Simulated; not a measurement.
Input and output of a self-consistent single point for VGe (Fm-3m, 2 atoms in the cell) (unnamed code).

Method of the run: LDA (PW92), default PAW files made with PBE (plane waves; the unnamed code).

```
VGe
1.0
    0.00000     2.67987     2.67987
    2.67987     0.00000     2.67987
    2.67987     2.67987     0.00000
Ge V
1 1
Cartesian
  0.00000   0.00000   0.00000
  2.67987   2.67987   2.67987
```
Moments meant for the start (each program seeds them in its own way; μB, in the order of the atoms Ge V): 0.0 2.0.

Reference input (self-consistent single point, DFT, LDA (PW92), plane waves, default PAW files made with PBE): kpoints.mp_grid.grid = 6 6 6; hamiltonian.xc = lda; hamiltonian.pseudopotentials = {kind: paw} (the program's default PAW files); magnetization.spin_polarized = true; scf.occupations.method = fermi_dirac; scf.occupations.width = 0.1 eV. This run's input differs from it in these lines:

Input for the unnamed code:
```diff
@@ -9,3 +9,3 @@
 kpoints:
-  mp_grid: { grid: [6, 6, 6] }
+  mp_grid: { grid: [10, 10, 10] }
 hamiltonian:
```

Output (repeated stretches shortened):

```
SCF iter   1: F=—  HF=-7075.901524 eV  |F-HF|=—  |Δ(HF+E_count)|=         —  Δρ=8.26e-2 (↑8.26e-2 ↓3.77e-2)  dr2=1.29e0  dr2_m=1.20e0  M=0.617 μB ∫|m|=0.689 μB  β_m=0.30  ethr=3.10e-3  ⟨swp⟩=3.7  Hψ=6935  notcnv=0
Mixer restart at iter 1: flushing history
all-band conjugate gradients solve this SCF's bands
preconditioner: auto → Kerker (q_TF=auto, 2.572 Å⁻¹)
spin=Collinear: Kerker preconditioning applied to the charge; magnetization (m = ρ↑ − ρ↓) channel mixes plain (no charge-response kernel on spin).
   [... lines left out ...]
SCF iter  12: F=—  HF=-7075.352702 eV  |F-HF|=—  |Δ(HF+E_count)|=   1.92e-8  Δρ=2.76e-6 (↑1.38e-6 ↓2.76e-6)  dr2=3.01e-9  dr2_m=5.72e-10  M=0.889 μB ∫|m|=1.031 μB  β_m=0.88  ethr=8.37e-10  ⟨swp⟩=2.0  Hψ=3063  notcnv=0
SCF iter  13: F=-7075.352702 eV  HF=-7075.352702 eV  |F-HF|=3.03e-9  |Δ(HF+E_count)|=  5.00e-10  Δρ=1.50e-6 (↑1.11e-6 ↓1.50e-6)  dr2=3.35e-9  dr2_m=1.48e-11  M=0.889 μB ∫|m|=1.031 μB  ethr=1.11e-11  ⟨swp⟩=1.0  Hψ=5182  notcnv=0
SCF 1 converged in 13 iterations: F = -7075.352702 eV  dr2 = 3.35e-9
Magnetization: 0.8886 μB (13.9443 up, 13.0557 down)
Absolute magnetization: 1.0303 μB (∫|ρ↑−ρ↓|, with the PAW one-centre terms)
Spin contamination: 0.0195 ħ² per cell (⟨S²⟩ above its minimum at these occupations)
Per-site moments (μB) at R_I (Å): [(-0.05614110536936213, 1.1054459625), (0.8758086780861363, 1.1054459625)]
Free energy (F): -7075.352702 eV
Internal energy: -7075.252126 eV  (E = F + TS)
E sigma→0 (E₀):  -7075.302414 eV
Entropy (-TS):   -0.100577 eV (-50.288 meV/atom)
Fermi energy:    10.380641 eV
--- Forces (eV/Å), atoms counted from 1 ---
  atom   1  Ge     0.00000000    -0.00000000    -0.00000000
  atom   2  V      0.00000000    -0.00000000     0.00000000
--- Stress (GPa, compression-positive) ---
      -21.365902       0.000000       0.000000
        0.000000     -21.365902      -0.000000
        0.000000      -0.000000     -21.365902
  P = ⅓ Tr σ = -21.3659 GPa (-213.659 kbar)
  The stress holds the Pulay correction. Without it, at fixed plane waves, as pw.x and ABINIT print it: P = -21.4059 GPa
```

The run converged in 13 iterations. Against the reference run the free energy falls by 2.0 meV/atom, the pressure moves little (-21.36 to -21.37 GPa) and the size of the net moment hardly changes (0.45 to 0.44 μB/atom).

The starting cell was generated: these elements placed on a structure prototype, without a prior relaxation; it need not be a known phase or ordering of this composition. With one magnetic atom in the cell only a parallel order is possible. With a pressure of about -21 GPa the cell is away from its equilibrium volume at this level. The unnamed code's pressure includes its estimate of the finite-basis (Pulay) stress.
